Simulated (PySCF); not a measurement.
Gas-phase reaction: 2 Si(CH₃)₄ + CH₃SiH₃ = 3 (CH₃)₃SiH

Method: PySCF energies plus ideal-gas RRHO corrections (1 bar). † marks an energy on the PBE0/def2-TZVP geometry and frequencies; other levels use their own. MP2 and CCSD(T) freeze the core. 6-31G* has spherical d functions here. All species are closed-shell singlets. B3LYP is the form with VWN-RPA correlation. MP2 isn't extrapolated to the basis-set limit; its ΔH°(298 K) is 8.6 kJ in def2-SVP and 6.0 kJ in def2-TZVPP. CCSD(T) isn't extrapolated to the basis-set limit. The harmonic model lacks anharmonicity and excited electronic states, which grow with temperature; levels with a mode under 35 cm⁻¹ are left out. Internal rotation in Si(CH₃)₄, CH₃SiH₃, (CH₃)₃SiH is treated as a harmonic vibration of one conformer, which makes the entropy rough.

```json
[
 {"level": "B3LYP/def2-TZVP†", "ΔE electronic, kJ": "-2", "ΔH°(298 K), kJ": "-1", "ΔS°(298 K), J/K": "25", "ΔG°(1000 K), kJ": "-25"},
 {"level": "BLYP/def2-TZVP†", "ΔE electronic, kJ": "-3", "ΔH°(298 K), kJ": "-1", "ΔS°(298 K), J/K": "25", "ΔG°(1000 K), kJ": "-25"},
 {"level": "CCSD(T)/def2-SVP†", "ΔE electronic, kJ": "7", "ΔH°(298 K), kJ": "8", "ΔS°(298 K), J/K": "25", "ΔG°(1000 K), kJ": "-16"},
 {"level": "HF/6-31G*", "ΔE electronic, kJ": "-1", "ΔH°(298 K), kJ": "0", "ΔS°(298 K), J/K": "27", "ΔG°(1000 K), kJ": "-25"},
 {"level": "HF/def2-TZVP†", "ΔE electronic, kJ": "-2", "ΔH°(298 K), kJ": "-1", "ΔS°(298 K), J/K": "25", "ΔG°(1000 K), kJ": "-25"},
 {"level": "M06-2X/def2-TZVP†", "ΔE electronic, kJ": "3", "ΔH°(298 K), kJ": "4", "ΔS°(298 K), J/K": "25", "ΔG°(1000 K), kJ": "-20"},
 {"level": "MP2/def2-TZVPP†", "ΔE electronic, kJ": "5", "ΔH°(298 K), kJ": "6", "ΔS°(298 K), J/K": "25", "ΔG°(1000 K), kJ": "-18"},
 {"level": "PBE/def2-TZVP†", "ΔE electronic, kJ": "-1", "ΔH°(298 K), kJ": "0", "ΔS°(298 K), J/K": "25", "ΔG°(1000 K), kJ": "-24"},
 {"level": "r2SCAN/def2-TZVP†", "ΔE electronic, kJ": "1", "ΔH°(298 K), kJ": "3", "ΔS°(298 K), J/K": "25", "ΔG°(1000 K), kJ": "-21"},
 {"level": "ωB97X-V/def2-TZVP†", "ΔE electronic, kJ": "3", "ΔH°(298 K), kJ": "4", "ΔS°(298 K), J/K": "25", "ΔG°(1000 K), kJ": "-20"}
]
```
ΔH° is lowest at BLYP/def2-TZVP† and highest at CCSD(T)/def2-SVP†. No reference value is set beside these.
